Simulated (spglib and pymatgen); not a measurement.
Y6NiI10 in P-1

Space group P-1 (No. 2); a = 7.6547 Å, b = 9.6038 Å, c = 9.6252 Å, α = 107.26°, β = 96.93°, γ = 104.79°

```csv
atom,site,symmetry,x,y,z
Y,2i,1,0.1130,0.0400,0.7620
Y,2i,1,0.9695,0.2819,0.0845
Y,2i,1,0.3426,0.1223,0.1627
Ni,1a,-1,0.0000,0.0000,0.0000
I,2i,1,0.3556,0.4551,0.2741
I,2i,1,0.2621,0.0891,0.4649
I,2i,1,0.0869,0.3732,0.8172
I,2i,1,0.4531,0.8129,0.0940
I,2i,1,0.7781,0.2603,0.3497
```

Q: List all atoms of the conventional cell.

A: 17 atoms, in fractional coordinates:

```csv
atom,x,y,z
Y,0.1130,0.0400,0.7620
Y,0.8870,0.9600,0.2380
Y,0.0305,0.7181,0.9155
Y,0.9695,0.2819,0.0845
Y,0.3426,0.1223,0.1627
Y,0.6574,0.8777,0.8373
Ni,0.0000,0.0000,0.0000
I,0.3556,0.4551,0.2741
I,0.6444,0.5449,0.7259
I,0.2621,0.0891,0.4649
I,0.7379,0.9109,0.5351
I,0.0869,0.3732,0.8172
I,0.9131,0.6268,0.1828
I,0.4531,0.8129,0.0940
I,0.5469,0.1871,0.9060
I,0.2219,0.7397,0.6503
I,0.7781,0.2603,0.3497
```

The structure is the DFT-relaxed one (GGA, GGA+U or r2SCAN) of Materials Project entry mp-1188535. By spglib and pymatgen, symprec 0.01 Å.
